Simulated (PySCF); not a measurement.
Gas-phase reaction: C2F5 + F → C2F6

Energies from PySCF, thermal terms from the rigid-rotor harmonic-oscillator model, ideal gas at 1 bar. † marks an energy on the PBE0/def2-TZVP geometry and frequencies; other levels use their own. CCSD(T) freezes the core. 6-31G* has spherical d functions here. Open shells (unrestricted): C2F5 (multiplicity 2), F (multiplicity 2); the rest are closed-shell singlets. Spin-orbit splitting is ignored; it lowers the true energy and changes the entropy of F. B3LYP is the form with VWN-RPA correlation. C2F5: computed as isolated molecules; such fragments, hydroxides, amides, oligomers or adducts are transient or little studied in the gas. CCSD(T) isn't extrapolated to the basis-set limit.

B3LYP/6-31G* gives ΔH°(298 K) = -521 kJ.

**Question.** What do ωB97X-V/def2-TZVP†, CCSD(T)/def2-SVP†, PBE/def2-SVP give?

**Answer.** ωB97X-V/def2-TZVP†: -522 kJ; CCSD(T)/def2-SVP†: -509 kJ; PBE/def2-SVP: -551 kJ. For scale, ΔH°(298 K) is -521 kJ at this level, -528 kJ at ωB97M-V/def2-TZVP†, and runs from -632 to -346 kJ over the 18 levels computed († marks an energy on the PBE0/def2-TZVP geometry).
